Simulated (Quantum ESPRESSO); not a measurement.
Output of a Quantum ESPRESSO run (abridged):

```
     Message from routine setup:
     using ibrav=0 with symmetry is DISCOURAGED, use correct ibrav instead
     G-vector sticks info
     --------------------
     sticks:   dense  smooth     PW     G-vecs:    dense   smooth      PW
     Sum        1527     761    253                24285     8593    1677

     bravais-lattice index     =            0
     lattice parameter (alat)  =       8.3249  a.u.
     unit-cell volume          =     251.1297 (a.u.)^3
     number of atoms/cell      =            3
     number of atomic types    =            2
     number of electrons       =        22.00
     number of Kohn-Sham states=           15
     kinetic-energy cutoff     =      40.0000  Ry
     charge density cutoff     =     320.0000  Ry
     scf convergence threshold =      1.0E-10
     mixing beta               =       0.3000
     number of iterations used =            8  plain     mixing
     Exchange-correlation= SLA  PW   PBE  PBE
                           (   1   4   3   4   0   0   0)

     crystal axes: (cart. coord. in units of alat)
               a(1) = (  -0.354658   0.354658   0.865122 )
               a(2) = (   0.354658  -0.354658   0.865122 )
               a(3) = (   0.354658   0.354658  -0.865122 )

     reciprocal axes: (cart. coord. in units 2 pi/alat)
               b(1) = (  0.000000  1.409809  0.577953 )
               b(2) = (  1.409809  0.000000  0.577953 )
               b(3) = (  1.409809  1.409809  0.000000 )

     ./si_pbe_v1.uspp.F.UPF
     Pseudo is Ultrasoft + core correction, Zval =  4.0
     Using radial grid of  899 points,  6 beta functions with:
     Q(r) pseudized with  8 coefficients,  rinner =    0.900   0.900   0.900
                                                       0.900   0.900

     ./mo_pbe_v1.uspp.F.UPF
     Pseudo is Ultrasoft + core correction, Zval = 14.0
     Using radial grid of  889 points,  6 beta functions with:
     Q(r) pseudized with  6 coefficients,  rinner =    1.000   1.000   1.000
                                                       1.000   1.000

     atomic species   valence    mass     pseudopotential
     Si                4.00    28.08500     Si( 1.00)
     Mo               14.00    95.95000     Mo( 1.00)

     16 Sym. Ops., with inversion, found

   Cartesian axes

     site n.     atom                  positions (alat units)
         1        Si     tau(   1) = (   0.0000000   0.0000000   1.1498677  )
         2        Si     tau(   2) = (   0.0000000   0.0000000   0.5803755  )
         3        Mo     tau(   3) = (   0.0000000   0.0000000   0.0000000  )

     number of k points=   288  Marzari-Vanderbilt smearing, width (Ry)=  0.0037

     Number of k-points >= 100: set verbosity='high' to print them.

     Dense  grid:    24285 G-vectors     FFT dimensions: (  48,  48,  48)

     Smooth grid:     8593 G-vectors     FFT dimensions: (  36,  36,  36)

     Initial potential from superposition of free atoms

     starting charge      21.9976, renormalised to      22.0000

     Self-consistent Calculation

     iteration #  1     ecut=    40.00 Ry     beta= 0.30
     Davidson diagonalization with overlap
     ethr =  1.00E-02,  avg # of iterations =  3.6

     Threshold (ethr) on eigenvalues was too large:
     Diagonalizing with lowered threshold

     Davidson diagonalization with overlap
     ethr =  3.09E-04,  avg # of iterations =  2.7

     total energy              =    -158.62152444 Ry
     estimated scf accuracy    <       0.06292007 Ry

     iteration #  2     ecut=    40.00 Ry     beta= 0.30
     Davidson diagonalization with overlap
     ethr =  2.86E-04,  avg # of iterations =  2.1

     total energy              =    -158.62467567 Ry
     estimated scf accuracy    <       0.01726322 Ry

     iteration #  3     ecut=    40.00 Ry     beta= 0.30
     Davidson diagonalization with overlap
     ethr =  7.85E-05,  avg # of iterations =  1.6

     total energy              =    -158.62338075 Ry
     estimated scf accuracy    <       0.00602168 Ry

   [... 8 blocks of this kind left out ...]

     iteration # 12     ecut=    40.00 Ry     beta= 0.30
     Davidson diagonalization with overlap
     ethr =  6.85E-13,  avg # of iterations =  5.6

     total energy              =    -158.62397317 Ry
     estimated scf accuracy    <          2.1E-10 Ry

     iteration # 13     ecut=    40.00 Ry     beta= 0.30
     Davidson diagonalization with overlap
     ethr =  6.85E-13,  avg # of iterations =  1.1

     End of self-consistent calculation

     Number of k-points >= 100: set verbosity='high' to print the bands.

     the Fermi energy is    17.5800 ev

!    total energy              =    -158.62397317 Ry
     estimated scf accuracy    <          7.5E-11 Ry
     smearing contrib. (-TS)   =      -0.00001467 Ry
     internal energy E=F+TS    =    -158.62395850 Ry

     The total energy is F=E-TS. E is the sum of the following terms:
     one-electron contribution =     -30.22864474 Ry
     hartree contribution      =      28.93463118 Ry
     xc contribution           =     -28.57743139 Ry
     ewald contribution        =    -128.75251354 Ry

     convergence has been achieved in  13 iterations

     Forces acting on atoms (cartesian axes, Ry/au):

     atom    1 type  1   force =     0.00000000    0.00000000    0.01149772
     atom    2 type  1   force =     0.00000000   -0.00000000   -0.01149772
     atom    3 type  2   force =    -0.00000000   -0.00000000    0.00000000

     Total force =     0.016260     Total SCF correction =     0.000003

          total   stress  (Ry/bohr**3)                   (kbar)     P=      226.94
   0.00143675   0.00000000   0.00000000          211.35        0.00        0.00
   0.00000000   0.00143675   0.00000000            0.00      211.35        0.00
   0.00000000   0.00000000   0.00175461            0.00        0.00      258.11

   JOB DONE.
```

Question: Reconstruct the input of this run.

Answer: Other spellings and defaults could give the same log, and not every line can be read from it. The input that was run (DFT, PBE, plane waves, GBRV 1.5 ultrasoft (PBE) pseudopotentials):

```fortran
&control
    calculation = 'scf'
    outdir = './work'
    pseudo_dir = './'
    tprnfor = .true.
    tstress = .true.
/
&system
    ibrav = 0
    nat = 3
    ntyp = 2
    ecutwfc = 40
    ecutrho = 320
    occupations = 'smearing'
    smearing = 'cold'
    degauss = 0.0036749
/
&electrons
    conv_thr = 1.0d-10
    mixing_beta = 0.3
/
ATOMIC_SPECIES
Si    28.0850  si_pbe_v1.uspp.F.UPF
Mo    95.9500  mo_pbe_v1.uspp.F.UPF
CELL_PARAMETERS angstrom
  -1.5623970000     1.5623970000     3.8111740000
   1.5623970000    -1.5623970000     3.8111740000
   1.5623970000     1.5623970000    -3.8111740000
ATOMIC_POSITIONS angstrom
Si    0.0000000000    0.0000000000    5.0655838104
Si    0.0000000000    0.0000000000    2.5567641896
Mo    0.0000000000    0.0000000000    0.0000000000
K_POINTS automatic
15 15 15  0 0 0
```

The starting cell comes from a database of computed structures (which also holds hypothetical and non-ambient phases and stackings), without a prior relaxation at this level. Its lattice was rescaled by a random factor within 2.5 % of one. Spin polarisation is off. With a pressure of about 23 GPa the cell is away from its equilibrium volume at this level.
